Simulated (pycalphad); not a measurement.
**Effect of Mn content in Al-Mn**

CALPHAD calculation (pycalphad, COST 507 light-alloy database (1999)), 1 atm. The data set is of 1999 and partly superseded. Phase fractions are per mole of atoms.

Q: One of these alloys has its liquidus at 1459 K, its solidus at 1413 K, and holds AL8MN5_D810 1.00 at 800 K. Which?
A. Al-38.28Mn (wt.%)
B. Al-96.65Mn (wt.%)
C. Al-64.08Mn (wt.%)

A: C, Al-64.08Mn (wt.%). The others: Al-38.28Mn (wt.%), liquidus 1293, solidus 1193; Al-96.65Mn (wt.%), liquidus 1560, solidus 1554

Database names, with the compositions (at.%) that they take in these runs: AL8MN5_D810: Al 53-66 Mn 34-47.
